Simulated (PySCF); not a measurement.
Gas-phase reaction: AlH₃.NH₃ + AlH ⇌ NH + 2 AlH₃

Computed with PySCF and rigid-rotor harmonic-oscillator thermochemistry at 1 bar. † marks an energy on the PBE0/def2-TZVP geometry and frequencies. MP2 and CCSD(T) freeze the core. Open shells (unrestricted): NH (multiplicity 3); the rest are closed-shell singlets. B3LYP is the form with VWN-RPA correlation. Adducts (AlH₃.NH₃) have no counterpoise correction, and HF, PBE, BLYP, B3LYP and PBE0 lack dispersion. AlH₃.NH₃, AlH₃: computed as isolated molecules; such fragments, hydroxides, amides, oligomers or adducts are transient or little studied in the gas. MP2 isn't extrapolated to the basis-set limit; its ΔH°(298 K) is 387.1 kJ in def2-SVP and 400.9 kJ in def2-TZVPP. CCSD(T) isn't extrapolated to the basis-set limit; its ΔH°(298 K) is 375.8 kJ in def2-SVP and 383.9 kJ in def2-TZVPP. The harmonic model lacks anharmonicity and excited electronic states, which grow with temperature; levels with a mode under 35 cm⁻¹ are left out.

```json
[
 {"level": "B3LYP/def2-TZVP†", "ΔE electronic, kJ": "415", "ΔH°(298 K), kJ": "373", "ΔS°(298 K), J/K": "138", "ΔG°(600 K), kJ": "290"},
 {"level": "CCSD(T)/def2-TZVPP†", "ΔE electronic, kJ": "426", "ΔH°(298 K), kJ": "384", "ΔS°(298 K), J/K": "138", "ΔG°(600 K), kJ": "300"},
 {"level": "M06-2X/def2-TZVP†", "ΔE electronic, kJ": "451", "ΔH°(298 K), kJ": "409", "ΔS°(298 K), J/K": "138", "ΔG°(600 K), kJ": "325"},
 {"level": "MP2/def2-SVP†", "ΔE electronic, kJ": "430", "ΔH°(298 K), kJ": "387", "ΔS°(298 K), J/K": "138", "ΔG°(600 K), kJ": "304"},
 {"level": "PBE/def2-TZVP†", "ΔE electronic, kJ": "448", "ΔH°(298 K), kJ": "406", "ΔS°(298 K), J/K": "138", "ΔG°(600 K), kJ": "323"},
 {"level": "LDA/def2-TZVP†", "ΔE electronic, kJ": "542", "ΔH°(298 K), kJ": "499", "ΔS°(298 K), J/K": "138", "ΔG°(600 K), kJ": "416"},
 {"level": "ωB97X-V/def2-TZVP†", "ΔE electronic, kJ": "423", "ΔH°(298 K), kJ": "381", "ΔS°(298 K), J/K": "138", "ΔG°(600 K), kJ": "298"}
]
```
ΔH° is lowest at B3LYP/def2-TZVP† and highest at LDA/def2-TZVP†. No reference value is set beside these.
